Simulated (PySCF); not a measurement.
Gas-phase reaction: HPO2 + H2O = HPO3 + 2 H

Computed with PySCF and rigid-rotor harmonic-oscillator thermochemistry at 1 bar. † marks an energy on the PBE0/def2-TZVP geometry and frequencies; other levels use their own. 6-31G* has spherical d functions here. Open shells (unrestricted): H (multiplicity 2); the rest are closed-shell singlets. B3LYP is the form with VWN-RPA correlation. HPO2, HPO3: computed as isolated molecules; such fragments, hydroxides, amides, oligomers or adducts are transient or little studied in the gas. The harmonic model lacks anharmonicity and excited electronic states, which grow with temperature; levels with a mode under 35 cm⁻¹ are left out. Internal rotation in HPO2, HPO3 is treated as a harmonic vibration of one conformer, which makes the entropy rough.

ΔH° and ΔS° at 298 K: B3LYP/6-31G* 438 kJ, 59 J/K; HF/6-31G* 332 kJ, 58 J/K; HF/def2-TZVP† 322 kJ, 58 J/K.

### Question
With the heat capacities included, give log10 K (1 bar) at 600, 1400, 1800, 2000, 2500 K from B3LYP/6-31G*, HF/6-31G*, HF/def2-TZVP†.

### Answer
```tsv
T (K)	B3LYP/6-31G*	HF/6-31G*	HF/def2-TZVP†
600	-34.8	-25.6	-24.8
1400	-12.3	-8.5	-8.1
1800	-8.5	-5.5	-5.2
2000	-7.1	-4.4	-4.1
2500	-4.6	-2.5	-2.3
```
